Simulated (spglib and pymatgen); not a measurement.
```cif
data_H2Mg2O3
_chemical_formula_sum 'Mg2 H2 O3'
_space_group_name_H-M_alt 'P-3m1'
_space_group_IT_number 164
_space_group_name_Hall '-P 3 2"'
_cell_length_a 3.09963
_cell_length_b 3.09963
_cell_length_c 7.53697
_cell_angle_alpha 90.000
_cell_angle_beta 90.000
_cell_angle_gamma 120.000
loop_
_atom_site_label
_atom_site_type_symbol
_atom_site_symmetry_multiplicity
_atom_site_Wyckoff_symbol
_atom_site_fract_x
_atom_site_fract_y
_atom_site_fract_z
_atom_site_occupancy
Mg1 Mg 2 d 0.33333 0.66667 0.16292 1
H1 H 2 d 0.66667 0.33333 0.43123 1
O1 O 2 d 0.66667 0.33333 0.30274 1
O2 O 1 a 0.00000 0.00000 0.00000 1
```

**Question.** Which lines does a powder of this crystal give with Cu Kα radiation (λ = 1.54184 Å)?

**Answer.** Simulated powder pattern, Cu Kα, λ = 1.54184 Å (kinematic, ideal powder, no thermal factors, no anomalous dispersion; the 30 strongest lines at most, above 1 %, up to 2θ = 90°):

```tsv
2θ (°)	d (Å)	I/Imax (%)	hkl
11.74	7.537	71	(0001)
23.61	3.768	15	(0002)
33.38	2.684	14	(1 0 -1 0)
35.50	2.529	6.1	(0 1 -1 1)+(1 0 -1 1)
41.29	2.186	100	(0 1 -1 2)+(1 0 -1 2)
49.70	1.834	12	(0 1 -1 3)+(1 0 -1 3)
59.66	1.550	29	(1 1 -2 0)
59.98	1.542	25	(1 0 -1 4)+(0 1 -1 4)
61.04	1.518	5.3	(1 1 -2 1)
65.07	1.433	4.4	(1 1 -2 2)
70.11	1.342	1.3	(2 0 -2 0)
71.38	1.321	1.0	(2 0 -2 1)+(0 2 -2 1)
71.53	1.319	1.1	(1 1 -2 3)
71.82	1.314	6.4	(1 0 -1 5)+(0 1 -1 5)
75.14	1.264	12	(2 0 -2 2)+(0 2 -2 2)
75.72	1.256	2.6	(0006)
81.27	1.184	2.3	(2 0 -2 3)+(0 2 -2 3)
85.31	1.138	1.0	(1 0 -1 6)+(0 1 -1 6)
89.69	1.093	6.8	(0 2 -2 4)+(2 0 -2 4)
```

Structure: Materials Project mp-30244, relaxed with DFT. (spglib and pymatgen; tolerance 0.01 Å.)
